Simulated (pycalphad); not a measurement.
CALPHAD calculation (pycalphad, COST 507 light-alloy database (1999)), 1 atm. The database dates from 1999; later assessments differ in places, in temperatures and in the compounds included. Amounts are mole fractions of atoms.

Q: Give the equilibrium state of Cr-13.17Zn (at.%) at 627 °C.

A: 
```
T = 900.00 K, P = 101325 Pa, N = 1 mol of atoms
G = -33766 J/mol, H = 17452 J/mol, S = 56.91 J/(mol K)  (SER reference)
chemical potentials (J/mol): Cr -31248, Zn -50368
phase             fraction      x(Cr)      x(Zn)
BCC_A2              0.8668     1.0000   4.49e-05
LIQUID              0.1332     0.0113     0.9887
```

Q: Give the equilibrium state of Cr-13.17Zn (at.%) at 377 °C.

A: bcc, fraction 0.858, with <0.01 Zn at.%; CRZN13, fraction 0.142, with 92.9 Zn at.%.

Database names, with the compositions (at.%) that they take in these runs: CRZN13: Zn 93 Cr 7. BCC_A2 is bcc.
